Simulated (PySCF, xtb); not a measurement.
Mg₄, SMILES [Mg]12[Mg]3[Mg]2[Mg]13 (connectivity only; charge and spin as stated), neutral, multiplicity 1.

GFN2-xTB (xtb) at its own geometry gives an orbital gap of 4.70 eV and a dipole moment of 0.00 D.

Coordinates come from a PBE0-D3(BJ)/def2-TZVP optimisation.

Q: What does HF/def2-TZVPD (PySCF) give? (Estimate from the structure and the level; the computed values follow.)

A: gap 6.12 eV (levels -6.12 and 0.01 eV), dipole 0.00 D.
